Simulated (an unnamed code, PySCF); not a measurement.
Process, species as SMILES: COB(C)C [methoxy(dimethyl)borane] -> C[B]C + C[O] (the B-O bond at the site shown breaks; other sites are not compared here)
Each molecule is optimised on its own at B3LYP-D3(BJ)/def2-TZVP (unnamed code), one conformer each, not searched for the lowest. Frequencies are from the unnamed code or PySCF.
Geometry of the first species:
SMILES: B(OC)(C)C
```xyz
14

C      1.7105    -0.9616    -0.0297
O      0.9222     0.1514     0.3700
B     -0.3942     0.2818     0.0415
C     -1.1348    -0.8163    -0.8191
C     -1.1212     1.5735     0.5636
H      1.3128    -1.8943     0.3768
H      1.7565    -1.0442    -1.1180
H      2.7167    -0.8077     0.3567
H     -2.1815    -0.5736    -1.0038
H     -1.1018    -1.7949    -0.3275
H     -0.6486    -0.9554    -1.7909
H     -1.9841     1.3027     1.1819
H     -1.5321     2.1455    -0.2755
H     -0.4715     2.2292     1.1442
```
Charge 0, spin multiplicity 1.

Quantity: bond dissociation energy (0 K, with B3LYP-D3(BJ) harmonic zero-point energies), in kJ/mol. Valence correlation only, unless marked. UHF or UKS for open shells. Spin-orbit coupling is left out. Non-relativistic. CBS marks a two-point X^-3 extrapolation of the correlation energy; Hartree-Fock from the larger set. The bracket is a focal-point correction in the basis named.

Level to compare with: RI-MP2/CBS(aug-cc-pVTZ,aug-cc-pVQZ)+[CCSD(T)-MP2]/aug-cc-pVTZ (unnamed code), 575.1 kJ/mol. It is a level with limits of its own, and the differences hold the functionals' basis error too.

Question: Rank these functionals by how close they come to RI-MP2/CBS(aug-cc-pVTZ,aug-cc-pVQZ)+[CCSD(T)-MP2]/aug-cc-pVTZ, closest first: BLYP/def2-TZVPD (unnamed code); r2SCAN0/def2-TZVPD (unnamed code); wB97M-V/def2-TZVPD (unnamed code).

Answer: wB97M-V/def2-TZVPD (range-separated hybrid meta-GGA with VV10, 566.6 kJ/mol, difference -8.5), r2SCAN0/def2-TZVPD (hybrid meta-GGA, 524.3 kJ/mol, difference -50.8), BLYP/def2-TZVPD (GGA, 513.8 kJ/mol, difference -61.3)
